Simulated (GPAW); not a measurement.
GPAW run on GaAs (R3m, 2 atoms in the cell): self-consistent single point.

Level of theory: PBEsol, GPAW PAW datasets PBEsol (made by gpaw-setup) (plane waves; GPAW).

```
CELL_PARAMETERS angstrom
      0.00000     2.83913     2.83913
      2.83913     0.00000     2.83913
      2.83913     2.83913     0.00000
ATOMIC_POSITIONS crystal
  Ga 0.00508 0.00508 0.00508
  As 0.25000 0.25000 0.25000
```

Reference input (self-consistent single point, DFT PBEsol, plane waves, GPAW PAW datasets PBEsol (made by gpaw-setup)): mode = pw; ecut = 550 eV; xc = PBEsol; kpts = 5 5 5; mesh shift (steps) = 0 0 0; occupations.name = fermi-dirac; occupations.width = 0.02 eV; nbands = -8; convergence.density = 1e-05 e/electron; convergence.bands = -6; symmetry.symmorphic = false; symmetry.tolerance = 0.0005. This run's input differs from it in these lines:

```diff
@@ -1,2 +1,3 @@
 from ase import Atoms
+from ase.dft.kpoints import monkhorst_pack
 from ase.units import GPa
@@ -14,3 +15,3 @@
             xc='PBEsol',
-            kpts=(5, 5, 5),
+            kpts=monkhorst_pack((9, 9, 9)) + [0.5 / 9, 0.5 / 9, 0.5 / 9],
             occupations=FermiDirac(0.02),
```

The program printed (abridged):

```
     iter     time        total  log10-change:
                         energy   eigst   dens
iter:   1 --:--:--    -9.147782   +0.21
iter:   2 --:--:--    -9.130423   -1.82  -0.87
iter:   3 --:--:--    -9.063338   -1.95  -0.90
iter:   4 --:--:--    -9.057581   -3.82  -1.39
iter:   5 --:--:--    -9.047928   -2.68  -1.43
iter:   6 --:--:--    -9.046999   -4.46  -1.99
iter:   7 --:--:--    -9.046940c  -5.37  -2.35
iter:   8 --:--:--    -9.046787c  -4.76  -2.39
iter:   9 --:--:--    -9.046786c  -6.61  -3.38
iter:  10 --:--:--    -9.046786c  -7.16  -3.39
iter:  11 --:--:--    -9.046787c  -6.75  -3.32
iter:  12 --:--:--    -9.046787c  -8.39c -3.36
iter:  13 --:--:--    -9.046788c  -7.92c -3.36
iter:  14 --:--:--    -9.046786c  -6.45  -3.37
iter:  15 --:--:--    -9.046786c  -8.01c -3.85
iter:  16 --:--:--    -9.046786c  -9.14c -4.48
iter:  17 --:--:--    -9.046786c  -9.85c -4.65
iter:  18 --:--:--    -9.046786c  -9.94c -4.69
iter:  19 --:--:--    -9.046786c -10.92c -4.79
iter:  20 --:--:--    -9.046786c -10.12c -4.80
iter:  21 --:--:--    -9.046786c -11.42c -4.91
iter:  22 --:--:--    -9.046786c  -9.94c -4.95
iter:  23 --:--:--    -9.046786c -11.83c -5.44c
Converged after 23 iterations.

Dipole moment: (-3.877655, -3.877655, -3.877655) |e|*Ang

Energy contributions relative to reference atoms: (reference = -114303.878473)

Kinetic:        +23.961812
Potential:      -21.400849
External:        +0.000000
XC:             -11.619618
Entropy (-ST):   -0.000000
Local:           +0.011869
SIC:             +0.000000
--------------------------
Free energy:     -9.046786
Extrapolated:    -9.046786

Showing only first 2 kpts
 Kpt  Band  Eigenvalues  Occupancy
  0     2      4.21205    2.00000
  0     3      4.40414    2.00000
  0     4      6.33292    0.00000
  0     5      8.12961    0.00000

  1     2      4.68697    2.00000
  1     3      4.68697    2.00000
  1     4      5.64120    0.00000
  1     5      8.41142    0.00000

Fermi level: 5.16520

Gap: 0.954 eV
Transition (v -> c):
  (s=0, k=1, n=3, [0.06, 0.06, 0.06]) -> (s=0, k=1, n=4, [0.06, 0.06, 0.06])
No difference between direct/indirect transitions
Energy (eV): -9.046786

Forces in eV/Ang:
  0 Ga   -0.30497   -0.30497   -0.30497
  1 As    0.30488    0.30488    0.30488

Stress tensor:
    -0.002738    -0.005366    -0.005366
    -0.005366    -0.002738    -0.005366
    -0.005366    -0.005366    -0.002738
Stress (GPa, Voigt): [-0.4386 -0.4386 -0.4386 -0.8598 -0.8598 -0.8598]
```

The run converged in 23 iterations. GPAW prints stress with tension positive. Against the reference run the free energy falls by 33.2 meV/atom, the pressure stays at 0.44 GPa, the largest force hardly changes (0.529 to 0.528 eV/Å) and the gap on the mesh goes from 0.319 to 0.954 eV.

The starting cell has typed, rounded lattice constants, without a prior relaxation at this level. Its lattice was rescaled by up to half a per cent. One atom was moved a little off its site on purpose. Another mesh or the band path of this cell gives a smaller gap, so this value is not converged in the mesh.

Cost on one core of a shared machine: roughly 40 s.
